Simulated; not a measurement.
# A single-molecule junction: azulene-2,6-diyl with nitrile ends, between Au (111) faces with adatoms

Aim: how well does this molecule conduct, and through which levels?

Calculated with an electronic-structure code; DFT PBE, plane waves, PAW; relaxation of a junction, electrodes held but for their tips, in the first sound run; inputs show where later runs differ.

## 1. The starting structure

The cell holds 67 atoms: 47 Au, 2 N, 12 C and 6 H. Its edges and angles: a = 8.825 Å, b = 8.825 Å, c = 28.873 Å, α = 90.0°, β = 90.0°, γ = 60.0°. Electrodes: Au (111) 3x3 face with an adatom; the apex atoms were set 14.799 Å apart; the free molecule is N#Cc1ccc2cc(C#N)cc-2cc1. Regions: lower lead, 28 atoms (28 Au); bridge, 20 atoms (2 N, 12 C and 6 H); upper lead, 19 atoms (19 Au). The structure is stacked along c, and the current runs across the ab planes.

## 2. Relaxing the junction

The bridge and the electrodes' tips relax, while 45 atoms stay at the lead's spacing, so that the ends still repeat as a lead.

input.yaml

```yaml
crystal:
  lattice:
    - [8.8246926292, 0.0, 0.0]
    - [4.4123463146, 7.6424079975, 0.0]
    - [0.0, 0.0, 28.87328738]
  atoms:
    - { symbol: Au, position: [0.833333333, 0.833333333, 0.0] }
    - { symbol: Au, position: [0.833333333, 0.166666667, 0.0] }
    - { symbol: Au, position: [0.833333333, 0.5, 0.0] }
    - { symbol: Au, position: [0.166666667, 0.833333333, 0.0] }
    - { symbol: Au, position: [0.166666667, 0.166666667, 0.0] }
    - { symbol: Au, position: [0.166666667, 0.5, 0.0] }
    - { symbol: Au, position: [0.5, 0.833333333, 0.0] }
    - { symbol: Au, position: [0.5, 0.166666667, 0.0] }
    - { symbol: Au, position: [0.5, 0.5, 0.0] }
    - { symbol: Au, position: [0.944444444, 0.944444444, 0.083183362] }
    - { symbol: Au, position: [0.944444444, 0.277777778, 0.083183362] }
    - { symbol: Au, position: [0.944444444, 0.611111111, 0.083183362] }
    - { symbol: Au, position: [0.277777778, 0.944444444, 0.083183362] }
    - { symbol: Au, position: [0.277777778, 0.277777778, 0.083183362] }
    - { symbol: Au, position: [0.277777778, 0.611111111, 0.083183362] }
    - { symbol: Au, position: [0.611111111, 0.944444444, 0.083183362] }
    - { symbol: Au, position: [0.611111111, 0.277777778, 0.083183362] }
    - { symbol: Au, position: [0.611111111, 0.611111111, 0.083183362] }
    - { symbol: Au, position: [0.055555556, 0.055555556, 0.166366724] }
    - { symbol: Au, position: [0.055555556, 0.388888889, 0.166366724] }
    - { symbol: Au, position: [0.055555556, 0.722222222, 0.166366724] }
    - { symbol: Au, position: [0.388888889, 0.055555556, 0.166366724] }
    - { symbol: Au, position: [0.388888889, 0.388888889, 0.166366724] }
    - { symbol: Au, position: [0.388888889, 0.722222222, 0.166366724] }
    - { symbol: Au, position: [0.722222222, 0.055555556, 0.166366724] }
    - { symbol: Au, position: [0.722222222, 0.388888889, 0.166366724] }
    - { symbol: Au, position: [0.722222222, 0.722222222, 0.166366724] }
    - { symbol: Au, position: [0.5, 0.5, 0.243727251] }
    - { symbol: "N", position: [0.503008572, 0.500002444, 0.320432779] }
    - { symbol: C, position: [0.504585138, 0.500003725, 0.360628379] }
    - { symbol: C, position: [0.506410756, 0.500005214, 0.410398458] }
    - { symbol: C, position: [0.35794357, 0.500005213, 0.4325156] }
    - { symbol: C, position: [0.321622896, 0.50000633, 0.477609608] }
    - { symbol: C, position: [0.425230669, 0.50000723, 0.515945684] }
    - { symbol: C, position: [0.382717596, 0.500007731, 0.560814374] }
    - { symbol: C, position: [0.51576442, 0.500007192, 0.590467961] }
    - { symbol: C, position: [0.641157993, 0.500006598, 0.564186461] }
    - { symbol: C, position: [0.590435001, 0.500006953, 0.51632318] }
    - { symbol: C, position: [0.683516863, 0.500006806, 0.479754905] }
    - { symbol: C, position: [0.64329973, 0.500006252, 0.431128847] }
    - { symbol: C, position: [0.511233794, 0.500005551, 0.63942523] }
    - { symbol: "N", position: [0.507371865, 0.500003643, 0.679594817] }
    - { symbol: H, position: [0.26258535, 0.500004508, 0.408378906] }
    - { symbol: H, position: [0.201648717, 0.500006149, 0.486521275] }
    - { symbol: H, position: [0.267967925, 0.500007978, 0.573865567] }
    - { symbol: H, position: [0.757317861, 0.50000518, 0.575812499] }
    - { symbol: H, position: [0.805340967, 0.500006629, 0.486041175] }
    - { symbol: H, position: [0.743479266, 0.500006287, 0.408842266] }
    - { symbol: Au, position: [0.5, 0.5, 0.756272749] }
    - { symbol: Au, position: [0.277777778, 0.277777778, 0.833633276] }
    - { symbol: Au, position: [0.277777778, 0.611111111, 0.833633276] }
    - { symbol: Au, position: [0.277777778, 0.944444444, 0.833633276] }
    - { symbol: Au, position: [0.611111111, 0.277777778, 0.833633276] }
    - { symbol: Au, position: [0.611111111, 0.611111111, 0.833633276] }
    - { symbol: Au, position: [0.611111111, 0.944444444, 0.833633276] }
    - { symbol: Au, position: [0.944444444, 0.277777778, 0.833633276] }
    - { symbol: Au, position: [0.944444444, 0.611111111, 0.833633276] }
    - { symbol: Au, position: [0.944444444, 0.944444444, 0.833633276] }
    - { symbol: Au, position: [0.388888889, 0.388888889, 0.916816638] }
    - { symbol: Au, position: [0.388888889, 0.722222222, 0.916816638] }
    - { symbol: Au, position: [0.388888889, 0.055555556, 0.916816638] }
    - { symbol: Au, position: [0.722222222, 0.388888889, 0.916816638] }
    - { symbol: Au, position: [0.722222222, 0.722222222, 0.916816638] }
    - { symbol: Au, position: [0.722222222, 0.055555556, 0.916816638] }
    - { symbol: Au, position: [0.055555556, 0.388888889, 0.916816638] }
    - { symbol: Au, position: [0.055555556, 0.722222222, 0.916816638] }
    - { symbol: Au, position: [0.055555556, 0.055555556, 0.916816638] }
kpoints:
  mp_grid: { grid: [2, 2, 1] }
scf:
  occupations: { method: fermi_dirac, width: 0.1 }
hamiltonian:
  xc: pbe
relax:
  constraints:
    - { sites: [0, 1, 2, 3, 4, 5, 6, 7, 8, 9, 10, 11, 12, 13, 14, 15, 16, 17, 18, 19, 20, 21, 22, 23, 24, 25, 26, 49, 50, 51, 52, 53, 54, 55, 56, 57, 58, 59, 60, 61, 62, 63, 64, 65, 66] }
  f_tol: 0.05
  max_steps: 35
```

The run is started by

```bash
dft run input.yaml --threads 4 --pin off --max-ram 16384MiB --backend cpu --events-out ev --progress --plain --runs-dir out
```

Numbers of over 12 decimals in the logs are rounded to 6 here.

What it wrote:

```text
Engine: dft, aarch64-unknown-linux-gnu
Pseudopotentials: kind: paw
Pseudopotential: Au, paw, valence charge 19, recommended cutoff 420 eV (normal), Au.paw
Pseudopotential: N, paw, valence charge 5, recommended cutoff 420 eV (normal), N.paw
Pseudopotential: C, paw, valence charge 4, recommended cutoff 420 eV (normal), C.paw
Pseudopotential: H, paw, valence charge 1, recommended cutoff 420 eV (normal), H.paw
Functional definition: PBE
  parameter kappa = 0.804
  parameter beta = 0.066725
  exchange = pbe_x(kappa = kappa, mu = beta*pi^2/3)
  correlation = pbe_c(beta = beta)
Crystal: 67 atoms, lattice volume = 1947.269 Å³
Basis set: ecut = 420 eV, 38155 PW (Γ), exchange–correlation on 120×120×400 points (8 copies of the dense FFT grid, shifted against one another)
Bands: 575, of which v1, the nominal top of the filled ones, is band 479 counted from 1 (478 counted from 0)
Symmetry: 1 space group operations
Space group: P1 (ITA 1), of the structure as read, at distance tolerance 1.2e-4 Å
k-points: 4
Non-local potential: Au, projectors of the file, l = 0: 3, l = 1: 2, l = 2: 2, l = 3: 1
Non-local potential: N, projectors of the file, l = 0: 2, l = 1: 2, l = 2: 1
Non-local potential: C, projectors of the file, l = 0: 2, l = 1: 2, l = 2: 1
Non-local potential: H, projectors of the file, l = 0: 2, l = 1: 1
PAW form: soft (Blöchl's): semilocal exchange-correlation on the pseudo side does not see the compensation charge
PAW one-centre angular grid: Au, 590 points (default); XC on 64 Gauss nodes
PAW one-centre angular grid: N, 110 points (default); XC on 64 Gauss nodes
PAW one-centre angular grid: C, 110 points (default); XC on 64 Gauss nodes
PAW one-centre angular grid: H, 110 points (default); XC on 64 Gauss nodes
Initial density: superposition of atomic densities (neutral atoms: chi_scale 0, normalization atom), corrected by the library's trained network
Initial wavefunctions: pseudopotential atomic-orbital guess
Functional: x = pbe(κ = 0.804, μ = 0.219515), c = pbe(β = 0.066725)
SCF iter   1: F=—  HF=-621881.196597 eV  |F-HF|=—  |Δ(HF+E_count)|=         —  Δρ=4.07e-3  dr2=2.30e0  ethr=1.77e-3  ⟨swp⟩=6.2  Hψ=8163  notcnv=0  defer=228
preconditioner: auto → LDOS  [metal: Δε(μ)=0.040 eV  Ē_g=8.891 eV  σ=0.100 eV  W_gap=0.10  n_scr=472 (ndim 8)  ℏωp=20.3 eV  f_vac=0.452  D(μ)=33.23/eV (n_scr^D=190)  β→1.0]
SCF iter   2: F=—  HF=-621885.641539 eV  |F-HF|=—  |Δ(HF+E_count)|=    4.44e0  Δρ=1.80e-2  dr2=1.01e2  ethr=2.40e-4  ⟨swp⟩=3.0  Hψ=5081  notcnv=0  defer=267  recentre
SCF iter   3: F=—  HF=-621881.089923 eV  |F-HF|=—  |Δ(HF+E_count)|=    4.55e0  Δρ=2.84e-3  dr2=1.51e0  ethr=2.40e-4  ⟨swp⟩=3.0  Hψ=3981  notcnv=0  defer=229
SCF iter   4: F=—  HF=-621880.921269 eV  |F-HF|=—  |Δ(HF+E_count)|=   1.69e-1  Δρ=1.81e-3  dr2=4.49e-1  ethr=1.58e-4  ⟨swp⟩=2.0  Hψ=2659  notcnv=0  defer=238
SCF iter   5: F=—  HF=-621880.902874 eV  |F-HF|=—  |Δ(HF+E_count)|=   1.84e-2  Δρ=8.22e-4  dr2=1.48e-1  ethr=4.70e-5  ⟨swp⟩=2.0  Hψ=3231  notcnv=0  defer=238
SCF iter   6: F=—  HF=-621880.898682 eV  |F-HF|=—  |Δ(HF+E_count)|=   4.19e-3  Δρ=4.19e-4  dr2=1.04e-2  ethr=1.54e-5  ⟨swp⟩=2.0  Hψ=2262  notcnv=0  defer=238
SCF iter   7: F=—  HF=-621880.898721 eV  |F-HF|=—  |Δ(HF+E_count)|=   3.95e-5  Δρ=3.34e-4  dr2=1.41e-2  ethr=1.09e-6  ⟨swp⟩=2.0  Hψ=3430  notcnv=0  defer=244
SCF iter   8: F=—  HF=-621880.898251 eV  |F-HF|=—  |Δ(HF+E_count)|=   4.71e-4  Δρ=1.22e-4  dr2=6.07e-4  ethr=1.09e-6  ⟨swp⟩=2.0  Hψ=3151  notcnv=0  defer=244
SCF iter   9: F=—  HF=-621880.898389 eV  |F-HF|=—  |Δ(HF+E_count)|=   1.39e-4  Δρ=6.05e-5  dr2=4.66e-4  ethr=6.34e-8  ⟨swp⟩=2.0  Hψ=3216  notcnv=0  defer=244
SCF iter  10: F=—  HF=-621880.898384 eV  |F-HF|=—  |Δ(HF+E_count)|=   4.77e-6  Δρ=3.04e-5  dr2=1.10e-4  ethr=4.87e-8  ⟨swp⟩=2.0  Hψ=3192  notcnv=0  defer=244
SCF iter  11: F=-621880.898376 eV  HF=-621880.898381 eV  |F-HF|=4.88e-6  |Δ(HF+E_count)|=   3.42e-6  Δρ=1.13e-5  dr2=6.28e-6  ethr=6.53e-9  ⟨swp⟩=2.0  Hψ=6567  notcnv=0
SCF 1 converged in 11 iterations: F = -621880.898376 eV  dr2 = 6.28e-6
  greatest PAW one-centre occupation: 1.000 electrons in one spin orbital (limit 2), on the Au atom at site 50 (counted from 0), in its partial waves of l = 0
relax step   1: F+E_penalty+E_count = -621880.89837616 eV  Δ(F+E_penalty+E_count) = +0.000e0 eV  max|allowed force component| = 3.188e0 eV/Å  Δτ_max = 0.0000 Å  (11 SCF iters, dr2 threshold 6.25e-5 eV, accepted)
Initial density: handed on by an earlier stage of this run
Initial wavefunctions: those handed on with the density
iter 1 solved again at ethr=5.78e-5 eV; its pass at ethr=3.10e-3 eV (dr2=5.53e-1 eV) is discarded
SCF iter   1: F=—  HF=-621881.330735 eV  |F-HF|=—  |Δ(HF+E_count)|=         —  Δρ=4.29e-3  dr2=5.66e-1  ethr=5.78e-5  ⟨swp⟩=1.0  Hψ=6612  notcnv=0  defer=262
preconditioner: auto → LDOS  [metal: Δε(μ)=0.107 eV  Ē_g=8.780 eV  σ=0.100 eV  W_gap=0.25  n_scr=472 (ndim 8)  ℏωp=20.3 eV  f_vac=0.452  D(μ)=34.23/eV (n_scr^D=202)  β→1.0]
SCF iter   2: F=—  HF=-621881.282119 eV  |F-HF|=—  |Δ(HF+E_count)|=   4.86e-2  Δρ=1.86e-3  dr2=1.13e-1  ethr=5.78e-5  ⟨swp⟩=3.0  Hψ=3552  notcnv=0  defer=262
SCF iter   3: F=—  HF=-621881.263275 eV  |F-HF|=—  |Δ(HF+E_count)|=   1.88e-2  Δρ=7.01e-4  dr2=1.09e-2  ethr=1.18e-5  ⟨swp⟩=3.0  Hψ=3629  notcnv=0  defer=262
SCF iter   4: F=—  HF=-621881.261691 eV  |F-HF|=—  |Δ(HF+E_count)|=   1.58e-3  Δρ=1.71e-4  dr2=8.37e-4  ethr=1.14e-6  ⟨swp⟩=3.0  Hψ=3482  notcnv=0  defer=261
SCF iter   5: F=—  HF=-621881.261685 eV  |F-HF|=—  |Δ(HF+E_count)|=   5.91e-6  Δρ=8.42e-5  dr2=2.37e-4  ethr=8.75e-8  ⟨swp⟩=3.0  Hψ=4299  notcnv=0  defer=261
SCF iter   6: F=—  HF=-621881.261720 eV  |F-HF|=—  |Δ(HF+E_count)|=   3.52e-5  Δρ=6.39e-5  dr2=1.31e-4  ethr=2.47e-8  ⟨swp⟩=3.0  Hψ=4239  notcnv=0  defer=261
SCF iter   7: F=-621881.261694 eV  HF=-621881.261697 eV  |F-HF|=2.93e-6  |Δ(HF+E_count)|=   2.30e-5  Δρ=1.73e-5  dr2=9.05e-6  ethr=1.04e-8  ⟨swp⟩=2.0  Hψ=6024  notcnv=0
SCF 2 converged in 7 iterations: F = -621881.261694 eV  dr2 = 9.05e-6
  greatest PAW one-centre occupation: 1.000 electrons in one spin orbital (limit 2), on the Au atom at site 23 (counted from 0), in its partial waves of l = 0
relax step   2: F+E_penalty+E_count = -621881.26169438 eV  Δ(F+E_penalty+E_count) = -3.633e-1 eV  max|allowed force component| = 1.834e0 eV/Å  Δτ_max = 0.0586 Å  (7 SCF iters, dr2 threshold 1.00e-4 eV, accepted)
SCF iter   1: F=—  HF=-621881.458561 eV  |F-HF|=—  |Δ(HF+E_count)|=         —  Δρ=3.34e-3  dr2=3.85e-1  ethr=3.70e-4  ⟨swp⟩=4.2  Hψ=4541  notcnv=0  defer=262
[...]
E_xc         = -11421.446567
  E_vxc        = -13807.722982  (∫ρ·V_xc dr)
  E_paw        = -457671.305921  (= ΣΔE_a)
  E_vpaw       = -17128.935949  (= ΣTr[D̂ρ^β])
  E_aug_tail   = 0.057579  (compensation charges beyond the density's cutoff)
  E_ewald      = 573420.508740
  E_smearing   = -1.052781  (= −TS)
  E_closure    = -0.000000  (closes the sum)
  Σ components = -621881.418124   (vs F -621881.418124, Δ=0.00e0)
--- Forces (eV/Å), atoms counted from 1 ---
  atom   1  Au    -0.00001645    -0.00250113    -0.03900779
  atom   2  Au     0.00746717    -0.01140093     0.00093751
  atom   3  Au     0.01509367    -0.00013122    -0.00027993
  atom   4  Au    -0.00739197     0.01159367    -0.00152807
  atom   5  Au    -0.00000174     0.00234581     0.03786123
  atom   6  Au    -0.01510194    -0.00009654    -0.00022791
  atom   7  Au     0.00740605     0.01160074    -0.00150837
  atom   8  Au    -0.00743703    -0.01143630     0.00100661
  atom   9  Au    -0.00001799    -0.00028319    -0.00085515
  atom  10  Au    -0.01551966    -0.00862387    -0.22435177
  atom  11  Au    -0.09213293     0.05165311    -0.15402732
  atom  12  Au    -0.00008182     0.02014965    -0.22442415
  atom  13  Au    -0.00006294    -0.10884961    -0.15058192
  atom  14  Au     0.09191682     0.05160188    -0.15427756
  atom  15  Au    -0.00338621     0.00325381    -0.34154886
  atom  16  Au     0.01552713    -0.00873001    -0.22429603
  atom  17  Au     0.00006370    -0.00524500    -0.34114343
  atom  18  Au     0.00346530     0.00322158    -0.34179453
  atom  19  Au    -0.00034150     0.00345750     0.11228939
  atom  20  Au     0.00049450    -0.00095325     0.11412031
  atom  21  Au    -0.07239204     0.04056455     0.14863975
  atom  22  Au     0.00048967     0.00394090     0.11252743
  atom  23  Au    -0.06502385    -0.04590920     0.36935580
  atom  24  Au    -0.00073702     0.08883640     0.36462741
  atom  25  Au    -0.00011436    -0.08029154     0.14769757
  atom  26  Au     0.07084990    -0.05022134     0.35969789
  atom  27  Au     0.07249021     0.04076296     0.14889438
  atom  28  Au    -0.00081259     0.00087233    -0.00454455
  atom  29  N      0.00419595    -0.00307756     0.00689133
  atom  30  C     -0.00486333     0.00310033    -0.01119187
  atom  31  C      0.00213937    -0.00149983     0.00912157
  atom  32  C      0.01074451    -0.00007118    -0.00610381
  atom  33  C     -0.02666644     0.00034409     0.00623378
  atom  34  C      0.02301854    -0.00073586     0.01597585
  atom  35  C     -0.00730718     0.00213414    -0.01299642
  atom  36  C      0.02980520    -0.00204673    -0.02614619
  atom  37  C     -0.01111021     0.00222806    -0.00721184
  atom  38  C     -0.00059704    -0.00110694    -0.01341932
  atom  39  C      0.00261866    -0.00005443     0.03304334
  atom  40  C     -0.02133201     0.00049595    -0.02161467
[...]
atom  56  Au     0.07175716    -0.04029765    -0.14834776
  atom  57  Au     0.00025231     0.00055252    -0.11332075
  atom  58  Au     0.00025187    -0.00314499    -0.11214812
  atom  59  Au    -0.00385853    -0.00349813     0.34111189
  atom  60  Au     0.00001491     0.00638215     0.34107091
  atom  61  Au    -0.01552002     0.00827403     0.22500734
  atom  62  Au     0.00378997    -0.00345102     0.34093212
  atom  63  Au    -0.09173809    -0.05152522     0.15444615
  atom  64  Au    -0.00001004     0.10816784     0.15187580
  atom  65  Au     0.00007289    -0.01952886     0.22521591
  atom  66  Au     0.09171108    -0.05153238     0.15440527
  atom  67  Au     0.01548608     0.00818332     0.22497627
  max |Σ_I F_I| component: 7.10e-5 eV/Å
--- Relaxed structure (5 steps of the walk, 5 accepted, 0 SCFs on fresh bases) ---
  F+E_penalty+E_count = -621881.41812435 eV   max|allowed force component| = 3.304e-2 eV/Å
  atoms:
    - { symbol: Au, position: [0.833333333, 0.833333, 0.0] }
    - { symbol: Au, position: [0.833333, 0.166667, 0.0] }
    - { symbol: Au, position: [0.833333, 0.500000, 0.0] }
    - { symbol: Au, position: [0.166667, 0.833333, 0.0] }
    - { symbol: Au, position: [0.166667, 0.166667, 0.0] }
    - { symbol: Au, position: [0.166667, 0.500000, 0.0] }
    - { symbol: Au, position: [0.500000, 0.833333, 0.0] }
    - { symbol: Au, position: [0.500000, 0.166667, 0.0] }
    - { symbol: Au, position: [0.500000, 0.500000, 0.0] }
    - { symbol: Au, position: [0.944444444, 0.944444, 0.083183] }
    - { symbol: Au, position: [0.944444, 0.277777778, 0.083183] }
    - { symbol: Au, position: [0.944444, 0.611111111, 0.083183] }
    - { symbol: Au, position: [0.277778, 0.944444, 0.083183] }
    - { symbol: Au, position: [0.277778, 0.277777778, 0.083183] }
    - { symbol: Au, position: [0.277778, 0.611111111, 0.083183] }
    - { symbol: Au, position: [0.611111, 0.944444, 0.083183] }
    - { symbol: Au, position: [0.611111, 0.277777778, 0.083183] }
    - { symbol: Au, position: [0.611111111, 0.611111111, 0.083183] }
    - { symbol: Au, position: [0.055555556, 0.055556, 0.166367] }
    - { symbol: Au, position: [0.055556, 0.388889, 0.166367] }
    - { symbol: Au, position: [0.055556, 0.722222222, 0.166367] }
    - { symbol: Au, position: [0.388889, 0.055556, 0.166367] }
    - { symbol: Au, position: [0.388889, 0.388889, 0.166367] }
    - { symbol: Au, position: [0.388889, 0.722222222, 0.166367] }
    - { symbol: Au, position: [0.722222222, 0.055556, 0.166367] }
    - { symbol: Au, position: [0.722222, 0.388889, 0.166367] }
    - { symbol: Au, position: [0.722222, 0.722222222, 0.166367] }
    - { symbol: Au, position: [0.499348, 0.502343, 0.244084] }
    - { symbol: N, position: [0.501366, 0.500537, 0.318648] }
    - { symbol: C, position: [0.502293, 0.500398, 0.359247] }
    - { symbol: C, position: [0.502780, 0.500277, 0.408724] }
    - { symbol: C, position: [0.358223, 0.500187, 0.430647] }
    - { symbol: C, position: [0.323133, 0.500051, 0.477546] }
    - { symbol: C, position: [0.419291, 0.499963, 0.516704] }
    - { symbol: C, position: [0.372235, 0.499811, 0.563075] }
    - { symbol: C, position: [0.503541, 0.499796, 0.591890] }
    - { symbol: C, position: [0.634757, 0.499854, 0.562964] }
    - { symbol: C, position: [0.587038, 0.499992, 0.516658] }
    - { symbol: C, position: [0.682965, 0.500104, 0.477423] }
    - { symbol: C, position: [0.647584, 0.500222, 0.430559] }
    - { symbol: C, position: [0.503074, 0.499677, 0.640843] }
    - { symbol: N, position: [0.502137, 0.499552, 0.681434] }
    - { symbol: H, position: [0.261671, 0.500226, 0.407037] }
    - { symbol: H, position: [0.201921, 0.500021, 0.485432] }
    - { symbol: H, position: [0.255933, 0.499747, 0.575374] }
    - { symbol: H, position: [0.751543, 0.499829, 0.574899] }
    - { symbol: H, position: [0.804222, 0.500098, 0.485209] }
    - { symbol: H, position: [0.744052, 0.500295, 0.406940] }
    - { symbol: Au, position: [0.501308, 0.498141, 0.755850] }
    - { symbol: Au, position: [0.277778, 0.277777778, 0.833633] }
    - { symbol: Au, position: [0.277778, 0.611111111, 0.833633] }
    - { symbol: Au, position: [0.277778, 0.944444, 0.833633] }
    - { symbol: Au, position: [0.611111, 0.277777778, 0.833633] }
    - { symbol: Au, position: [0.611111111, 0.611111111, 0.833633] }
    - { symbol: Au, position: [0.611111, 0.944444, 0.833633] }
    - { symbol: Au, position: [0.944444, 0.277777778, 0.833633] }
    - { symbol: Au, position: [0.944444, 0.611111111, 0.833633] }
    - { symbol: Au, position: [0.944444444, 0.944444, 0.833633] }
    - { symbol: Au, position: [0.388889, 0.388889, 0.916817] }
    - { symbol: Au, position: [0.388889, 0.722222222, 0.916817] }
    - { symbol: Au, position: [0.388889, 0.055556, 0.916817] }
    - { symbol: Au, position: [0.722222, 0.388889, 0.916817] }
    - { symbol: Au, position: [0.722222, 0.722222222, 0.916817] }
    - { symbol: Au, position: [0.722222222, 0.055556, 0.916817] }
    - { symbol: Au, position: [0.055556, 0.388889, 0.916817] }
    - { symbol: Au, position: [0.055556, 0.722222222, 0.916817] }
    - { symbol: Au, position: [0.055555556, 0.055556, 0.916817] }
[key lines of the parts left out:]
SCF converged after 8 iterations
Free energy (F): -621881.418124 eV
Fermi energy:    6.574137 eV
```

The job ended after 7.6 min (4 threads of Arm Neoverse V2, shared host; peak memory 9.7 GiB).

This run has no spin polarisation although its electron count is odd.

Relaxation path:

| step | energy less that of the first step (eV) | largest force component (eV/Å) |
| --- | --- | --- |
| 1 | 0.0000 | 3.1879 |
| 2 | -0.3633 | 1.8343 |
| 3 | -0.5054 | 0.5357 |
| 4 | -0.5183 | 0.1149 |
| 5 | -0.5197 | 0.0330 |

The atoms that moved most (Å):

| atom | dx | dy | dz | length |
| --- | --- | --- | --- | --- |
| C36 | -0.109 | -0.002 | 0.041 | 0.116 |
| H45 | -0.107 | -0.002 | 0.044 | 0.116 |
| C35 | -0.093 | -0.002 | 0.065 | 0.114 |
| C41 | -0.073 | -0.003 | 0.041 | 0.084 |
| N42 | -0.048 | -0.003 | 0.053 | 0.072 |
| C39 | -0.004 | 0.001 | -0.067 | 0.067 |
| C37 | -0.057 | -0.001 | -0.035 | 0.067 |
| H46 | -0.052 | -0.001 | -0.026 | 0.058 |

Numbers from this step:

```yaml
energy_at_zero_smearing: -621880.8917 eV
```

The largest force component on a free atom ends at 0.033 eV/Å, under the limit of 0.05. The apex atoms end 14.78 Å apart, and their nearest bridge atoms lie at 2.15 Å (Au–N) and 2.15 Å (Au–N).

(Part 1 of 3 ends here.)

[Logs are printed without paths, hosts, clocks, repeated set-up lines and the standing remarks that a program may print on its own settings, such as how far it seeks lower states.]

[Hosts, paths, dates, database ids (printed as entryN), source tags and the programs' standing remarks are cut or masked in the printed files.]
